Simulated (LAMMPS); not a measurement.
Size series of Al (fcc), shape icosahedron, heated in steps.

Computed with classical MD, pair style eam/fs, file Al_mm.eam.fs (LAMMPS).

```csv
atoms,energy above bulk (eV/atom)
55,0.307
147,0.220
561,0.141
923,0.121
2057,0.0936
```

Fit a straight line, y = a + b x^(-1/3), to these rows (x is the first column, y the second) and predict the run at x = 309.

Least squares gives a = 0.0016537 and b = 1.158. At x = 309 the fit predicts 0.173 eV/atom. The run itself gave 0.172 eV/atom, so the fit is 0.55 % high.

Caution (1 of the 6 runs): the potential energy dips on heating as the particle rearranges, so no melting point is read from it.
